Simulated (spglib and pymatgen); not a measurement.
**Li2Mg in Amm2**

Space group Amm2 (No. 38); a = 5.0918 Å, b = 3.0669 Å, c = 15.8636 Å, α = 90.00°, β = 90.00°, γ = 90.00°

| atom | site | symmetry | x | y | z |
|---|---|---|---|---|---|
| Li | 2a | mm2 | 0.0000 | 0.0000 | 0.9998 |
| Li | 2a | mm2 | 0.0000 | 0.0000 | 0.6683 |
| Li | 2a | mm2 | 0.0000 | 0.0000 | 0.3330 |
| Li | 2b | mm2 | 0.5000 | 0.5000 | 0.0565 |
| Mg | 2b | mm2 | 0.5000 | 0.5000 | 0.3901 |
| Mg | 2b | mm2 | 0.5000 | 0.5000 | 0.7189 |

All Li atoms are moved by 0.15 Å along [010], the rest is kept.

### Question
What space group results, and how do the sites split?

### Answer
Monoclinic, point group m (order 2, from 4), Pearson symbol mP6. (No energy is implied.) Sites in one of the equivalent settings:

Space group Pm (No. 6); a = 3.067 Å, b = 5.092 Å, c = 8.079 Å, α = γ = 90.00°, β = 100.94°

| atom | site | symmetry | x | y | z |
|---|---|---|---|---|---|
| Li | 1a | m | 0.0491 | 0.0000 | 0.0004 |
| Li | 1a | m | 0.3806 | 0.0000 | 0.6634 |
| Li | 1a | m | 0.7159 | 0.0000 | 0.3340 |
| Li | 1b | m | 0.4924 | 0.5000 | 0.8870 |
| Mg | 1b | m | 0.1099 | 0.5000 | 0.2197 |
| Mg | 1b | m | 0.7811 | 0.5000 | 0.5621 |

Coordinates from mp-1094562 of the Materials Project (computed, not measured). Analysis: spglib and pymatgen, 0.01 Å.
